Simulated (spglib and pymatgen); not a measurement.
Film: BaBr2, Pnma (No. 62), a = 8.3378 Å, b = 5.0137 Å, c = 10.0434 Å, α = β = γ = 90.00°.

Substrate: ZnO, P6₃mc (No. 186), a = b = 3.2373 Å, c = 5.2221 Å, α = β = 90.00°, γ = 120.00°; face (001).

Question: How well do low-index faces of BaBr2 match ZnO (001)? Give a small common cell within about 3 % in length and 1 % in angle.

Answer: This is not unique; one that fits is lattice matching after Zur and McGill, cells up to 250 Å², about 3 % in length and 1 % in angle, strain as put on the film; geometry alone, chemistry at the interface ignored.

```tsv
film face	film meshes	substrate meshes	area (Å²)	side 1 (Å)	side 2 (Å)	angle (°)	strain 1 (%)	strain 2 (%)
(100)	none	–	–	–	–	–	–	–
(010)	none	–	–	–	–	–	–	–
(001)	3	14	127.1	8.57	14.84	90.0	+2.7	-1.4
(110)	none	–	–	–	–	–	–	–
```

ZnO: Structure: Materials Project mp-2133, relaxed with DFT.

Coordinates from mp-27456 of the Materials Project (computed, not measured). Worked out with spglib and pymatgen to 0.01 Å.
